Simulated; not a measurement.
## Pb (fcc), cut as (110) film, 1 layers, bare

Cell contents Pb (1 atoms). Periodic boundary conditions, with empty space along the open directions.

Level of theory: PBE (plane waves to 420 eV, PAW).

k-points: Γ-centred 9×13×1 mesh; occupations: Fermi-Dirac, 0.050 eV; spin polarisation not allowed. Scalar-relativistic, no spin-orbit coupling.

 The relaxation kept the symmetry of its start, so a lower minimum of less symmetry isn't excluded. The in-plane lattice is held at the bulk value. The smallest surface cell admits no reconstruction.

```yaml
electronic_character: metallic (bands cross the Fermi level)
work_function: 4.03 eV
excess energy per atom over the reference cells Pb2: 1.611 eV/atom
excess_energy_per_area_of_one_face: 0.72 J/m²
change_of_bonding_against_the_cut: none
number of neighbours within 4.277 Å: 2 for 1 atom
cost_of_relaxation_and_final_run: roughly 0.005 core-hours
```
